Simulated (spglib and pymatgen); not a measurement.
Sr3Ti2O7 in I4/mmm

Space group I4/mmm (No. 139); a = b = 3.9087 Å, c = 20.3684 Å, α = β = γ = 90.00°

```
atom  site  symmetry       x       y       z
----  ----  --------  ------  ------  ------
Sr      4e       4mm  0.0000  0.0000  0.3156
Sr      2b     4/mmm  0.0000  0.0000  0.5000
Ti      4e       4mm  0.0000  0.0000  0.0975
O       8g      2mm.  0.0000  0.5000  0.0962
O       4e       4mm  0.0000  0.0000  0.1937
O       2a     4/mmm  0.0000  0.0000  0.0000
```

Task: Describe the stacking of atomic layers parallel to (001) and the surface mesh of an ideal cut.

Result: Surface mesh 3.909 Å × 3.909 Å, angle 90.0°, area 15.28 Å². The stacking repeats (up to a lateral shift) every 10.184 Å. Layers (atoms within 0.1 Å grouped), per mesh:

```json
[
 {"layer": "1", "height (Å)": "0.00", "atoms": "O", "formal charge": "-2", "gap to next (Å)": "0.19"},
 {"layer": "2", "height (Å)": "0.19", "atoms": "Sr", "formal charge": "+2", "gap to next (Å)": "1.79"},
 {"layer": "3", "height (Å)": "1.98", "atoms": "Ti O2", "formal charge": "0", "gap to next (Å)": "1.97"},
 {"layer": "4", "height (Å)": "3.94", "atoms": "O Sr", "formal charge": "0", "gap to next (Å)": "1.97"},
 {"layer": "5", "height (Å)": "5.91", "atoms": "O2 Ti", "formal charge": "0", "gap to next (Å)": "1.79"},
 {"layer": "6", "height (Å)": "7.70", "atoms": "Sr", "formal charge": "+2", "gap to next (Å)": "0.19"},
 {"layer": "7", "height (Å)": "7.89", "atoms": "O", "formal charge": "-2", "gap to next (Å)": "2.29"}
]
```

With formal charges Sr +2, Ti +4, O -2: the layers are charged, but a repeat unit that starts at layer 4 has no dipole, Tasker type II (non-polar for that cut).

The structure is the DFT-relaxed one (GGA, GGA+U or r2SCAN) of Materials Project entry mp-3349. Analysis: spglib and pymatgen, 0.01 Å.
